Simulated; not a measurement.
A relaxation of cell and atoms of BaF2 (Fm-3m, 3 atoms in the cell) with the program.

Level of theory: PBE, PAW files (plane waves).

The change in words: atoms on their sites; basis.ecutwfc: 420 eV → 630 eV; relax: default → cell and atoms. Reference geometry:
```yaml
crystal:
  lattice:
    - [0.00000, 3.09070, 3.09070]
    - [3.09070, 0.00000, 3.09070]
    - [3.09070, 3.09070, 0.00000]
  atoms:
    - { symbol: Ba, position: [0.00809, 0.00809, 0.99191] }
    - { symbol: F, position: [0.25000, 0.25000, 0.25000] }
    - { symbol: F, position: [0.75000, 0.75000, 0.75000] }
```

Reference input (self-consistent single point, DFT, PBE, plane waves, PAW files): basis.ecutwfc = 420 eV; kpoints.mp_grid.grid = 7 7 7; hamiltonian.xc = pbe; hamiltonian.pseudopotentials = {kind: paw} (the program's default PAW files); scf.occupations.method = fermi_dirac; scf.occupations.width = 0.01 eV. This run's input differs from it in these lines:

Input for the program:
```diff
@@ -7,3 +7,3 @@
   atoms:
-    - { symbol: Ba, position: [0.008089, 0.008089, -0.008089] }
+    - { symbol: Ba, position: [0.000000, 0.000000, 0.000000] }
     - { symbol: F, position: [0.250000, 0.250000, 0.250000] }
@@ -11,3 +11,3 @@
 basis:
-  ecutwfc: 420.0
+  ecutwfc: 630.0
 kpoints:
@@ -24,2 +24,4 @@
     width: 0.01
+relax:
+  cell: {}
 output:
```

Log, with long lists cut:

```
   [... SCF lines of the steps left out ...]
relax step   1: F+E_penalty+E_count = -7572.57371160 eV  Δ(F+E_penalty+E_count) = +0.000e0 eV  max|allowed force component| = 3.469e-18 eV/Å  Δτ_max = 0.0000 Å  P = +1.818 GPa  Ω = 59.047 Å³  (7 SCF iters, dr2 threshold 1.00e-7 eV, accepted)
relax step   2: F+E_penalty+E_count = -7572.57425299 eV  Δ(F+E_penalty+E_count) = -5.414e-4 eV  max|allowed force component| = 4.780e-17 eV/Å  Δτ_max = 0.0000 Å  P = -1.562 GPa  Ω = 62.849 Å³  energy of the carried Pulay correction = -1.183e-4 eV  [...]
relax step   3: F+E_penalty+E_count = -7572.58394330 eV  Δ(F+E_penalty+E_count) = -9.690e-3 eV  max|allowed force component| = 3.392e-17 eV/Å  Δτ_max = 0.0000 Å  P = -0.097 GPa  Ω = 61.033 Å³  energy of the carried Pulay correction = -6.272e-5 eV  [...]
relax step   4: F+E_penalty+E_count = -7572.58398049 eV  Δ(F+E_penalty+E_count) = -3.719e-5 eV  max|allowed force component| = 3.547e-17 eV/Å  Δτ_max = 0.0000 Å  P = +0.005 GPa  Ω = 60.917 Å³  energy of the carried Pulay correction = -5.911e-5 eV  [...]
relax step   5: F+E_penalty+E_count = -7572.58404907 eV  Δ(F+E_penalty+E_count) = -6.859e-5 eV  max|allowed force component| = 2.776e-17 eV/Å  Δτ_max = 0.0000 Å  P = +0.007 GPa  Ω = 60.917 Å³  stress off target by 6.75e-3 GPa  SCF on the basis [...]
basis re-selected at this cell: Δ(F+E_penalty+E_count) = -6.859e-5 eV, ΔP = +0.001 GPa vs the last step
the relaxation is at rest under the 48 symmetry operations that the run kept from its start: a minimum is not shown …
Stability not checked: this state was not tested for a lower state beside it, because too few of the mixer's solves of this state at the end of the SCF gave a …
Free energy (F): -7572.584049 eV
Internal energy: -7572.584049 eV  (E = F + TS)
   [... lines left out ...]
Fermi energy:    6.309270 eV
  cell:  # Å, volume = 60.9169 Å³
   [... lines left out ...]
    - [3.12298051828738, -9.744899012912816e-34, 3.12298051828738]
    - [3.12298051828738, 3.12298051828738, -7.738596274960177e-34]
  atoms:
    - { symbol: Ba, position: [-4.342483531597979e-33, 3.6825639958422947e-33, 1.3858344058222633e-33] }
    - { symbol: F, position: [0.25, 0.25, 0.25] }
    - { symbol: F, position: [0.7499999999999999, 0.7499999999999999, 0.7499999999999999] }
```

The run converged. 

Summary of the result:
- Free energy E − TS (on the zero of these files) = -7572.5840 eV
- Top of the valence band (on the code's own zero) = 2.91 eV
- Gap on the k-point mesh = 6.75 eV
- Pressure = 0.01 GPa
- Final cell = a = b = c = 4.4166 Å, α = β = γ = 60.00°
- Final volume per atom = 20.31 Å³
- Relaxation steps = 5

The starting cell has typed, rounded lattice constants, without a prior relaxation at this level. Its lattice was rescaled by up to half a per cent. The relaxation keeps the symmetry of its start, so its end need not be a minimum. The program's pressure includes its estimate of the finite-basis (Pulay) stress.
